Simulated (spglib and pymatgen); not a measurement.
Space group Pnnm (No. 58); a = 4.682 Å, b = 5.553 Å, c = 3.258 Å, α = β = γ = 90.00°

| atom | site | symmetry | x | y | z |
|---|---|---|---|---|---|
| Mn | 2a | ..2/m | 0.0000 | 0.0000 | 0.0000 |
| S | 4g | ..m | 0.1981 | 0.3684 | 0.0000 |

Q: Expand the sites to the full conventional cell.

A: 6 atoms, in fractional coordinates:

```
atom       x       y       z
----  ------  ------  ------
Mn    0.0000  0.0000  0.0000
Mn    0.5000  0.5000  0.5000
S     0.1981  0.3684  0.0000
S     0.3019  0.8684  0.5000
S     0.6981  0.1316  0.5000
S     0.8019  0.6316  0.0000
```

The structure is the DFT-relaxed one (GGA, GGA+U or r2SCAN) of Materials Project entry mp-1018804. Worked out with spglib and pymatgen to 0.01 Å.
